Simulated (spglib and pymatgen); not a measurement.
```cif
data_As8Au4Nd4
_chemical_formula_sum 'Nd4 As8 Au4'
_space_group_name_H-M_alt 'Pnma'
_space_group_IT_number 62
_space_group_name_Hall '-P 2ac 2n'
_cell_length_a 20.80357
_cell_length_b 4.07474
_cell_length_c 4.11873
_cell_angle_alpha 90.000
_cell_angle_beta 90.000
_cell_angle_gamma 90.000
loop_
_atom_site_label
_atom_site_type_symbol
_atom_site_symmetry_multiplicity
_atom_site_Wyckoff_symbol
_atom_site_fract_x
_atom_site_fract_y
_atom_site_fract_z
_atom_site_occupancy
Nd1 Nd 4 c 0.11757 0.25000 0.22624 1
As1 As 4 c 0.00215 0.25000 0.69700 1
As2 As 4 c 0.33953 0.25000 0.22622 1
Au1 Au 4 c 0.24972 0.25000 0.72230 1
```

### Question
Describe the stacking of atomic layers parallel to (110) and the surface mesh of an ideal cut.

### Answer
Surface mesh 4.119 Å × 21.199 Å, angle 90.0°, area 87.31 Å². The stacking repeats (up to a lateral shift) every 3.999 Å. Layers (atoms within 0.1 Å grouped), per mesh:

```tsv
layer	height (Å)	atoms	gap to next (Å)
1	0.00	Nd	0.17
2	0.17	As	0.36
3	0.53	Au2	0.36
4	0.89	As	0.17
5	1.06	Nd	0.47
6	1.53	As2	0.47
7	2.00	Nd	0.17
8	2.17	As	0.36
9	2.53	Au2	0.36
10	2.89	As	0.17
11	3.06	Nd	0.47
12	3.53	As2	0.47
```

Coordinates from mp-1186304 of the Materials Project (computed, not measured). Worked out with spglib and pymatgen to 0.01 Å.
